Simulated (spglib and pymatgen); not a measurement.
# Nd2Fe17N3 in R-3m

Space group R-3m, hexagonal axes (No. 166); a = 8.737 Å, b = 8.737 Å, c = 12.549 Å, α = 90.00°, β = 90.00°, γ = 120.00°

```
atom  site  symmetry       x       y       z
----  ----  --------  ------  ------  ------
Nd      6c        3m  0.0000  0.0000  0.3444
Fe      6c        3m  0.0000  0.0000  0.0938
Fe      9d      .2/m  0.5000  0.5000  0.5000
Fe     18f        .2  0.0000  0.2826  0.0000
Fe     18h        .m  0.1604  0.3208  0.1803
N       9e      .2/m  0.0000  0.5000  0.0000
```

Task: Decompose the zone-centre vibrations into irreducible representations and say which are IR or Raman active.

Result: Point group -3m, 22 atoms in the primitive cell, 66 modes. Γ = 5A1g + 3A2g + 8Eg + 4A1u + 10A2u + 14Eu. Acoustic: A2u + Eu. IR active: 9A2u + 13Eu. Raman active: 5A1g + 8Eg. Silent: 3A2g + 4A1u. (Labels as in phonopy's character tables, standard setting.)

Coordinates from mp-4383 of the Materials Project (computed, not measured). Analysis: spglib and pymatgen, 0.01 Å.
